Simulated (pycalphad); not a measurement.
Computed with pycalphad from the COST 507 light-alloy database (1999), at 1 atm. The database dates from 1999; later assessments differ in places, in temperatures and in the compounds included. Phase fractions are per mole of atoms.

Task: Give the equilibrium state of Mg-8.373Cu-20.9Zn (wt.%) at 470 K.

Result: 
```
T = 470.00 K, P = 101325 Pa, N = 1 mol of atoms
G = -20108 J/mol, H = 1423 J/mol, S = 45.81 J/(mol K)  (SER reference)
chemical potentials (J/mol): Mg -16454, Cu -54261, Zn -39290
phase             fraction      x(Mg)      x(Cu)      x(Zn)
HCP_A3              0.8057     0.9940   2.71e-07     0.0060
LAVES_C15           0.1310     0.3335     0.2175     0.4489
LAVES_C36           0.0633     0.3336     0.1690     0.4974
```

Task: Give the equilibrium state of Mg-8.373Cu-20.9Zn (wt.%) at 710 K.

Result: 
```
T = 710.00 K, P = 101325 Pa, N = 1 mol of atoms
G = -32635 J/mol, H = 10264 J/mol, S = 60.42 J/(mol K)  (SER reference)
chemical potentials (J/mol): Mg -28649, Cu -63896, Zn -56035
phase             fraction      x(Mg)      x(Cu)      x(Zn)
HCP_A3              0.6482     0.9845    8.4e-05     0.0154
LIQUID              0.2527     0.7685     0.0542     0.1773
LAVES_C15           0.0991     0.3366     0.2567     0.4066
```

Database names, with the compositions (at.%) that they take in these runs: LAVES_C15: Zn 41-45 Mg 33 Cu 22-26; LAVES_C36: Zn 50 Mg 33 Cu 17. HCP_A3 is hcp.
